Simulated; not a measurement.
**Bethe-Salpeter calculation for NaSrYWO6 (F-43m)**

Wanted: the optical gap of NaSrYWO6 (F-43m), as against its quasiparticle gap.

Main program and level: unnamed code; G0W0 and the Bethe-Salpeter equation on PBE, plane waves, PAW.

**1. The structure**

Symmetry: F-43m, No. 216, cubic system. Conventional cell: a = 8.344 Å, b = 8.344 Å, c = 8.344 Å, α = 90.00°, β = 90.00°, γ = 90.00°. Nearest to Na lie 12 O at 2.95 Å. Nearest to Sr lie 12 O at 2.95 Å. Nearest to Y lie 6 O at 2.23 Å. Nearest to W lie 6 O at 1.95 Å. Nearest to O lie 1 W at 1.95 Å and 1 Y at 2.23 Å and 2 Sr at 2.95 Å and 2 Na at 2.95 Å. Farther neighbours and most contacts between anions are not listed.

The cell and positions are those that the Materials Project relaxed with its own functionals (PBE, PBE+U or r2SCAN), kept fixed. Spin-orbit coupling is left out unless a step names it.

**2. The shift of the conduction bands**

G0W0 replaces the xc potential by the self-energy, built once from these orbitals. Only a window of levels is corrected, while the sums run over the empty bands that the input names. This step takes PAW set soft_1 files.

This step: G0W0 on PBE, plane waves, PAW; PAW set soft_1.

File input.yaml:

```yaml
crystal:
  lattice:
    - [0.0, 4.17201834, 4.17201834]
    - [4.17201834, 0.0, 4.17201834]
    - [4.17201834, 4.17201834, 0.0]
  atoms:
    - { symbol: Na, position: [0.25, 0.25, 0.25] }
    - { symbol: Sr, position: [0.75, 0.75, 0.75] }
    - { symbol: "Y", position: [0.5, 0.5, 0.5] }
    - { symbol: W, position: [0.0, 0.0, 0.0] }
    - { symbol: O, position: [0.76666543, 0.23333457, 0.23333457] }
    - { symbol: O, position: [0.23333457, 0.76666543, 0.76666543] }
    - { symbol: O, position: [0.76666543, 0.76666543, 0.23333457] }
    - { symbol: O, position: [0.23333457, 0.23333457, 0.76666543] }
    - { symbol: O, position: [0.23333457, 0.76666543, 0.23333457] }
    - { symbol: O, position: [0.76666543, 0.23333457, 0.76666543] }
kpoints:
  mp_grid: { grid: [4, 4, 4] }
hamiltonian:
  xc: pbe
  pseudopotentials: { kind: paw, paw: { folder: soft_1 } }
scf:
  occupations: { method: fixed }
gw:
  n_empty_bands: 796
  ecut_chi: 180.0
  qp_bands: [v3, c3]
  qp_kpoints: band_edges
  screening: { model: contour_deformation }
```

On the command line:

```console
$ dft run input.yaml --threads 2 --pin off --max-ram 92160MiB --backend cuda --events-out ev --progress --plain --runs-dir out --devices 1 --max-vram 13GiB
```

Numbers of over 12 decimals in the logs are rounded to 6 here.

The program printed:

```text
GPUs: using 1 of 1 available (devices: 1).
Engine: dft, x86_64-unknown-linux-gnu
Pseudopotentials: kind: paw
Pseudopotential: Na, paw, valence charge 9, recommended cutoff 420 eV (normal), soft_1/Na.paw
Pseudopotential: Sr, paw, valence charge 10, recommended cutoff 420 eV (normal), soft_1/Sr.paw
Pseudopotential: Y, paw, valence charge 11, recommended cutoff 420 eV (normal), soft_1/Y.paw
Pseudopotential: W, paw, valence charge 14, recommended cutoff 420 eV (normal), soft_1/W.paw
Pseudopotential: O, paw, valence charge 6, recommended cutoff 420 eV (normal), soft_1/O.paw
Functional definition: PBE
  parameter kappa = 0.804
  parameter beta = 0.066725
  exchange = pbe_x(kappa = kappa, mu = beta*pi^2/3)
  correlation = pbe_c(beta = beta)
device memory: the entry about to start is reckoned to put 1.9 GiB on a device that reports 55.9 GiB free (of which the cap on the GPU budget leaves the run 13.0 GiB)
GPU FFT provider: cuFFT
GPU libraries: cuBLAS 13.8.2, cuFFT 12.4.0, cuSOLVER 12.3.4
Crystal: 10 atoms, lattice volume = 145.234 Å³
Basis set: ecut = 420 eV, 2741 PW (Γ)
Bands: 50, of which v1, the nominal top of the filled ones, is band 40 counted from 1 (39 counted from 0)
Symmetry: 24 space group operations
Space group: F-43m (ITA 216), of the structure as read, at distance tolerance 5.3e-5 Å
k-points: 8 of 64 (time reversal used)
Non-local potential: Na, projectors of the file, l = 0: 3, l = 1: 2, l = 2: 1
Non-local potential: Sr, projectors of the file, l = 0: 3, l = 1: 2, l = 2: 2
Non-local potential: Y, projectors of the file, l = 0: 3, l = 1: 2, l = 2: 2, l = 3: 1
[...]
k-point 7: bands = [... 36 lower, 6.2497, 6.2642, 6.7528, 6.9485, 10.5201, 10.5978, 11.1657, 13.7468, ... 6 higher]
--- G₀W₀: contour deformation, 7 samples at zero and on the imaginary axis and 2 off it, 64 q-points, 796 empty bands' worth ---
  eigenvalues of the whole cell's RPA ε∞ on this k-mesh (on a slab, of 1 + 4πα/V) = 4.3487, 4.3487, 4.3487; static W/v taken at q = 0 is 0.229952
  bands read: the sum over 836 bands ends inside a degenerate multiplet in 1 slot, whose members it reads at an even weight; the widest, k=2: bands 836 to 837 (counted from 1) at 1/2 each
  gw.qp_kpoints: band_edges: 8 of 8 stored k-points solved, in 1 pass; an edge of the gap read off the rows below is read off those points alone
    ik  band        ε_KS         Σx   Σc(E_QP)       V_xc       Z   E_QP_lin       E_QP  E_QP is
     0    38      7.2822   -25.7616     4.4119   -20.6803  0.7191     6.6039     6.6129  root
     0    39      7.2822   -25.7616     4.4119   -20.6803  0.7191     6.6039     6.6129  root
     0    40      7.2822   -25.7616     4.4119   -20.6803  0.7191     6.6039     6.6129  root
     0    41      9.7644   -13.3615    -4.3107   -18.3513  0.7846    10.4494    10.4435  root
     0    42      9.7644   -13.3615    -4.3107   -18.3513  0.7846    10.4494    10.4435  root
     0    43      9.7644   -13.3615    -4.3107   -18.3513  0.7846    10.4494    10.4435  root
     1    38      7.0506   -25.3618     4.4270   -20.2346  0.7180     6.3400     6.3504  root
     1    39      7.0506   -25.3618     4.4270   -20.2346  0.7180     6.3400     6.3504  root
[...]
7    40      6.9485   -25.2134     4.4788   -20.0201  0.7156     6.2226     6.2341  root
     7    41     10.5201   -14.9894    -4.4473   -20.2002  0.7655    11.2928    11.2836  root
     7    42     10.5978   -15.4789    -4.3719   -20.6246  0.7614    11.3810    11.3715  root
     7    43     11.1657   -16.8263    -4.5642   -22.2592  0.7436    12.0493    12.0343  root
[key lines of the parts left out:]
SCF converged after 10 iterations
Free energy (F): -22681.781533 eV
Fermi energy:    7.282232 eV
```

Run time: 32 s. Hardware: 1 × NVIDIA H100 80GB HBM3 (shared by 6 runs) with 2 threads of AMD EPYC 7R13 (Zen 3), shared host; peak memory 2.6 GiB.

This step gave:

```yaml
bands_summed: 836
rpa_eps_infinity_on_this_mesh_eigenvalues: 4.349, 4.349, 4.349
plane_waves_in_the_screening_matrix: 821
q_points_in_the_mesh: 64
g0w0_gap_on_the_mesh: 3.797 eV
k_of_the_valence_top: 0, 0, 0
k_of_the_conduction_bottom: 0, -0.5, -0.5
starting_gap_on_the_mesh: 2.453 eV
z_at_the_valence_top: 0.7191
z_at_the_conduction_bottom: 0.7854
least_direct_g0w0_gap_on_the_computed_points: 3.822 eV
```

The gap on the mesh goes from 2.45 eV to 3.80 eV, a correction of +1.34 eV. Between the two edge states, bare exchange in place of the xc potential would open the gap by 10.20 eV, and correlation takes back 8.86 eV.

The least gap on the mesh changes by +1.343 eV and the levels at the start's least direct gap part by 1.346 eV; the latter is taken as a rigid shift (scissors) of the empty bands in the next step.

**3. Excitons and spectrum**

Light makes an electron and a hole together. The Bethe-Salpeter equation adds their screened attraction and their exchange, in a window of bands around the gap. The screening is rebuilt for this mesh, statically, with 235 empty bands and 150 eV, which need not match the G0W0 run that gave the shift.

This step: Bethe-Salpeter equation with static RPA screening on PBE, plane waves, PAW; PAW set soft_1.

Edit input.yaml of step 2 so:

```diff
@@ -24,6 +24,14 @@
 gw:
-  n_empty_bands: 796
-  ecut_chi: 180.0
-  qp_bands: [v3, c3]
-  qp_kpoints: band_edges
-  screening: { model: contour_deformation }
+  n_empty_bands: 235
+  ecut_chi: 150
+  qp_bands: [v1, c1]
+  qp_kpoints: []
+  bse:
+    transition_bands: [v18, c7]
+    qp_source: scissors
+    spin: both
+    broadening: 0.15
+    e_max: 10
+    de: 0.1
+    n_excitons: 12
+    scissors: 1.346
```

The program printed:

```text
GPUs: using 1 of 1 available (devices: 1).
[...]
GPU FFT provider: cuFFT
GPU libraries: cuBLAS 13.8.2, cuFFT 12.4.0, cuSOLVER 12.3.4
Crystal: 10 atoms, lattice volume = 145.234 Å³
Basis set: ecut = 420 eV, 2741 PW (Γ)
Bands: 50, of which v1, the nominal top of the filled ones, is band 40 counted from 1 (39 counted from 0)
Symmetry: 24 space group operations
[...]
k-points: 8 of 64 (time reversal used)
[...]
GPU buffer pool allocated for 64000 grid points (all kernels)
[...]
SCF iter   1: F=—  HF=-22688.253900 eV  |F-HF|=—  |Δ(HF+E_count)|=         —  Δρ=8.63e-2  dr2=2.55e1  ethr=3.10e-3  ⟨swp⟩=5.6  Hψ=1482  notcnv=0  defer=56
[...]
SCF iter  10: F=-22681.781533 eV  HF=-22681.781533 eV  |F-HF|=1.76e-8  |Δ(HF+E_count)|=   2.23e-7  Δρ=4.16e-6  dr2=5.78e-8  ethr=1.25e-10  ⟨swp⟩=13.2  Hψ=2102  notcnv=0
SCF 1 converged in 10 iterations: F = -22681.781533 eV  dr2 = 5.78e-8
[...]
NSCF: frozen V_eff on 8 k-points
[...]
G₀W₀ screening: q 1/8
[... further progress lines ...]
BSE kernel: spin channel 1/2
BSE solve: spin channel 1/2
BSE kernel: spin channel 2/2
BSE solve: spin channel 2/2
[...]
SCF converged after 10 iterations
Free energy (F): -22681.781533 eV
[...]
Internal energy: -22681.781533 eV  (E = F + TS)
E sigma→0 (E₀):  -22681.781533 eV
Fermi energy:    7.282232 eV
[...]
--- Band table (eV; the first three rows and the last of 8) ---
  k-point 0: bands = [... 36 lower, 6.6952, 7.2822, 7.2822, 7.2822, 9.7644, 9.7644, 9.7644, 11.4814, ... 6 higher]
  k-point 1: bands = [... 36 lower, 6.3883, 7.0506, 7.0506, 7.1560, 10.1284, 10.2620, 10.2620, 12.2694, ... 6 higher]
  k-point 2: bands = [... 36 lower, 6.5351, 6.7800, 6.7800, 6.9789, 10.4843, 10.7236, 10.7236, 13.3741, ... 6 higher]
  k-point 7: bands = [... 36 lower, 6.2497, 6.2642, 6.7528, 6.9485, 10.5201, 10.5978, 11.1657, 13.7468, ... 6 higher]
--- G₀W₀: static screening alone, 64 q-points, 235 empty bands' worth ---
[...]
no quasiparticle row is asked (gw.qp_kpoints: []): no self-energy is formed
--- BSE, the full Hamiltonian: transition bands 23..47 (1-based), QP source scissors Δ = 1.3460 eV, η = 0.1500 eV ---
  direct gap over the transition bands E_g = 3.8221 eV
  independent-particle ε₂ (isotropic): the first peak in photon energy that reaches 0.5 of the largest value on the photon grid stands at 5.2000 eV
  singlet: D = 8100 transitions (at most N_k N_v N_c = 64·18·9), matrices of 43.78 MB by symmetry, their asymmetry as assembled 8.02e-13
    solver: dense (8100 poles)
    ε₂ (isotropic): the first peak in photon energy that reaches 0.5 of the largest value on the photon grid stands at 3.8000 eV
    lowest excitons Ω (binding E_g − Ω): Ω1 = 2.9629 eV (0.8592 eV) Ω2 = 3.1834 eV (0.6386 eV) Ω3 = 3.1834 eV (0.6386 eV)
  triplet (exchange-off; dark — its exciton energies are the physical product): D = 8100 transitions (at most N_k N_v N_c = 64·18·9), matrices of 43.78 MB by symmetry, their asymmetry as assembled 8.07e-13
    solver: dense (8100 poles)
[...]
```

Wall time 18 s (1 × NVIDIA H100 80GB HBM3 (shared by 6 runs) with 2 threads); peak memory 2.1 GiB.

bse_excitons.tsv:

```text
# bse excitons: channel = singlet, n_excitons = 12 (ranked ascending in energy_ev)
# transition_bands = [23, 47] (1-based inclusive; [v18, c7]), kernel dimension D = 8100 (at most N_k N_v N_c = 64 x 18 x 9), memory of the matrices that symmetry leaves = 43777152 bytes
# qp_source = scissors, shift_ev = 1.346000
# broadening_ev = 0.150000
# hamiltonian = full (excitation and de-excitation coupled)
# exchange_cutoff = 756.000 eV
# solver = dense
# direct_gap_ev = 3.822070
# matrix_asymmetry = 8.015593e-13
# rank	energy_ev	weight_ang2	binding_ev
1	2.962903	0.000000e0	0.859167
2	3.183444	0.000000e0	0.638626
3	3.183444	0.000000e0	0.638626
4	3.183444	0.000000e0	0.638626
5	3.216733	0.000000e0	0.605337
6	3.216733	0.000000e0	0.605337
7	3.220502	7.052615e-2	0.601568
8	3.220502	7.052615e-2	0.601568
9	3.220502	7.052615e-2	0.601568
10	3.437576	0.000000e0	0.384494
11	3.437576	0.000000e0	0.384494
12	3.437576	0.000000e0	0.384494
```

This step gave:

```yaml
rpa_eps_infinity_on_this_mesh_eigenvalues: 4.351, 4.351, 4.351
lowest_singlet_exciton: 2.963 eV
binding_of_the_lowest_state_below_the_direct_gap: 0.8592 eV
direct_gap_of_the_transition_levels: 3.822 eV
transitions_in_the_window: 8100
lowest_triplet_exciton: 2.763 eV
triplet_binding: 1.059 eV
```

The binding is 1.9 times the screened Coulomb term of one mesh cell (0.45 eV), so it is not shown settled.

The lowest singlet stands at 2.963 eV, 0.859 eV under the least direct gap on its mesh.

The ε₂ has structure finer than the step of the table below, so its rows give means over 0.25 eV, whole bins alone (the curve runs from 0 to 10 eV). Peaks (eV: height): BSE xx=yy=zz 3.800: 3.93, 4.600: 4.77, 5.400: 4.26, 6.600: 3.17; no interaction, no local fields xx=yy=zz 5.200: 7.48, 8.100: 3.24.

Lorentzian half-width 0.15 eV; transition window only. Limits: finite bands, cutoff and mesh; no spin-orbit coupling; exciton not shown settled in the k mesh. The ε₂ by photon energy; means over each step:

```csv
photon energy (eV),BSE xx=yy=zz,"no interaction, no local fields xx=yy=zz"
0.25,0.00583,0.00404
0.50,0.0119,0.00818
0.75,0.0184,0.0125
1.00,0.0256,0.0172
1.25,0.0340,0.0224
1.50,0.0441,0.0283
1.75,0.0566,0.0350
2.00,0.0731,0.0431
2.25,0.0956,0.0530
2.50,0.129,0.0655
2.75,0.184,0.0819
3.00,0.294,0.104
3.25,0.538,0.137
3.50,1.35,0.189
3.75,3.30,0.285
4.00,3.07,0.525
4.25,3.98,1.31
4.50,4.63,2.53
4.75,4.25,2.59
5.00,3.28,4.69
5.25,3.60,6.46
5.50,4.00,5.31
5.75,3.35,5.22
6.00,2.60,5.45
6.25,2.24,4.04
6.50,2.72,2.48
6.75,2.55,2.15
7.00,2.31,1.78
7.25,2.38,1.99
7.50,2.38,1.74
7.75,2.32,2.16
8.00,1.87,2.89
8.25,1.34,3.01
8.50,1.17,2.97
8.75,0.813,2.57
9.00,0.637,2.23
9.25,0.579,1.63
9.50,0.360,1.14
9.75,0.264,0.857
```

**4. What came out**

```
direct gap of the transition levels              : 3.822 eV
lowest singlet exciton                           : 2.963 eV (not shown settled in the k mesh)
binding of the lowest state below the direct gap : 0.859 eV (not shown settled in the k mesh)
lowest triplet exciton                           : 2.763 eV (not shown settled in the k mesh)
BSE settings                                     : 4×4×4 mesh, bands v18 to c7, scissors 1.346 eV, screening to 150 eV, broadening 0.15 eV
known limits                                     : not at the basis limit; no spin-orbit coupling
```

**Reading.** The lowest singlet lies at 2.963 eV, 0.859 eV below the direct gap of 3.822 eV; all 12 listed states are dark or nearly so. The lowest triplet lies 199 meV below the lowest singlet, which need not be its partner. Averaged over the axes and within the window, the tallest peak of ε₂ lies at 5.2 eV without the electron-hole interaction and at 4.6 eV with it (not always the same feature), and its height goes from 7.5 to 4.8; the share of the area under ε₂ that lies below the direct gap goes from 2 % (broadening alone) to 9 %. One cell of this mesh carries a screened Coulomb term of about 0.45 eV (Madelung constant of a cube times e² over ε∞ and the supercell's size), and the binding is 1.9 times that, so this mesh alone does not show it settled. A rigid shift treats all transitions alike. In the G0W0 table the openings from the upper filled bands to the empty bands at the same k run from +1.35 to +1.68 eV (median +1.49), where the shift is +1.35 eV, so peaks stand off by such differences. Screening is static and electronic alone, with no phonons, and the spectrum holds only transitions inside the band window. The many-body steps are scalar-relativistic: spin-orbit coupling is not in them.

[Paths, hosts, dates, memory and timing lines, banners, echoed tables and standing remarks are left out of the program output.]

[Logs are printed without paths, hosts, clocks, repeated set-up lines and the standing remarks that a program may print on its own settings, such as how far it seeks lower states.]

[Runs of the session that timed out or met a known fault of the program may be left out.]

[Cells called generated may have been cut or substituted from an entry of the Crystallography Open Database or the Materials Project.]

[Hosts, paths, dates, database ids (printed as entryN), source tags and the programs' standing remarks are cut or masked in the printed files.]
